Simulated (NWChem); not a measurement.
System: C5H5F; SMILES CC#C/C=C\F

```xyz
11

C      0.4549    -2.9147    -0.0001
C     -0.0657    -1.5519    -0.0034
C     -0.4760    -0.4109    -0.0058
C     -1.0119     0.9030    -0.0096
C     -0.2881     2.0280     0.0077
F      1.0527     2.0280     0.0310
H      0.1056    -3.4739     0.8770
H      1.5515    -2.9187     0.0182
H      0.1351    -3.4670    -0.8926
H     -2.0934     1.0225    -0.0280
H     -0.7081     3.0287     0.0045
```
Atoms are numbered in this order, from 1.

All runs: NWChem. Pople sets run with spherical d functions. Geometry: optimised at B3LYP/6-31G* (spherical d). GIAO values for the isolated, static molecule; σ is the absolute isotropic shielding, δ = σ(reference) − σ with the isolated reference molecule computed at the same levels (13C: tetramethylsilane, 19F: trichlorofluoromethane, 1H: tetramethylsilane).

| level | δ C1 (ppm) | δ C2 (ppm) | δ C3 (ppm) | δ C4 (ppm) | δ C5 (ppm) | δ F6 (ppm) | δ H11 (ppm) |
|---|---|---|---|---|---|---|---|
| B3LYP/6-311G** | 5.5 | 99.8 | 75.0 | 98.5 | 165.8 | -121.9 | 6.68 |
| LDA (Slater exchange, VWN5)/pcSseg-1 | 4.6 | 107.2 | 82.3 | 101.6 | 173.4 | -123.3 | 6.77 |
| PBE0/pcSseg-1 | … | … | … | … | … | … | 6.71 |

Task: Complete the blanks.

Result: 
- PBE0/pcSseg-1, δ C1 (ppm): 6.1
- PBE0/pcSseg-1, δ C2 (ppm): 102.2
- PBE0/pcSseg-1, δ C3 (ppm): 76.5
- PBE0/pcSseg-1, δ C4 (ppm): 99.6
- PBE0/pcSseg-1, δ C5 (ppm): 167.6
- PBE0/pcSseg-1, δ F6 (ppm): -110.6
